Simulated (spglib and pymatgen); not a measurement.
```cif
data_Cu2Gd2Pb2
_chemical_formula_sum 'Gd2 Cu2 Pb2'
_space_group_name_H-M_alt 'P63/mmc'
_space_group_IT_number 194
_space_group_name_Hall '-P 6c 2c'
_cell_length_a 4.58312
_cell_length_b 4.58312
_cell_length_c 7.59418
_cell_angle_alpha 90.000
_cell_angle_beta 90.000
_cell_angle_gamma 120.000
loop_
_atom_site_label
_atom_site_type_symbol
_atom_site_symmetry_multiplicity
_atom_site_Wyckoff_symbol
_atom_site_fract_x
_atom_site_fract_y
_atom_site_fract_z
_atom_site_occupancy
Gd1 Gd 2 a 0.00000 0.00000 0.00000 1
Cu1 Cu 2 c 0.33333 0.66667 0.25000 1
Pb1 Pb 2 d 0.66667 0.33333 0.25000 1
```

Q: Describe the stacking of atomic layers parallel to (001) and the surface mesh of an ideal cut.

A: Surface mesh 4.583 Å × 4.583 Å, angle 120.0°, area 18.19 Å². The stacking repeats (up to a lateral shift) every 7.594 Å. Layers (atoms within 0.1 Å grouped), per mesh:

```csv
layer,height (Å),atoms,gap to next (Å)
1,0.00,Gd,1.90
2,1.90,Cu Pb,1.90
3,3.80,Gd,1.90
4,5.70,Cu Pb,1.90
```

Coordinates from mp-1018705 of the Materials Project (computed, not measured). Analysis: spglib and pymatgen, 0.01 Å.
